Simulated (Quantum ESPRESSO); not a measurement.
```yaml
crystal:
  lattice:
    - [0.00000, 5.56058, 5.56058]
    - [5.56058, 0.00000, 5.56058]
    - [5.56058, 5.56058, 0.00000]
  atoms:
    - { symbol: Rb, position: [0.75000, 0.75000, 0.75000] }
    - { symbol: Rb, position: [0.25000, 0.25000, 0.25000] }
    - { symbol: Sc, position: [0.00000, 0.00000, 0.00000] }
    - { symbol: Tl, position: [0.50000, 0.50000, 0.50000] }
    - { symbol: Cl, position: [0.77531, 0.22469, 0.22469] }
    - { symbol: Cl, position: [0.22469, 0.77531, 0.77531] }
    - { symbol: Cl, position: [0.22469, 0.77531, 0.22469] }
    - { symbol: Cl, position: [0.77531, 0.22469, 0.77531] }
    - { symbol: Cl, position: [0.22469, 0.22469, 0.77531] }
    - { symbol: Cl, position: [0.77531, 0.77531, 0.22469] }
```
The geometry is a computed Materials Project entry, not a measured one. It is Rb2ScTlCl6 in Fm-3m; whether this form has been observed was not checked. Stability against distortions was not tested. The run has no spin polarisation.

A lattice sum over point charges, one formal value an element (Rb +1, Sc +3, Tl +1, Cl -1), with no Sternheimer factor, costs far less than a self-consistent run. Taken along the main axis of each site's self-consistent tensor, it gives:

| site | V along that axis, point charges (a.u.) |
|---|---|
| Cl (atoms 5, 6, 7, 8, 9, 10) | 0.049 |

Task: How do the values of the PAW reconstruction of the field gradient on a scalar-relativistic PBE ground state (a modified build of Quantum ESPRESSO, JTH datasets) compare?

Result: 
```tsv
site	Vzz, PAW (a.u.)	PAW over point charges
Cl	0.617	13
```
  Cores are frozen. Against all-electron runs on small test molecules, this scheme's |Vzz| missed by −3 to −9 % on Cl.
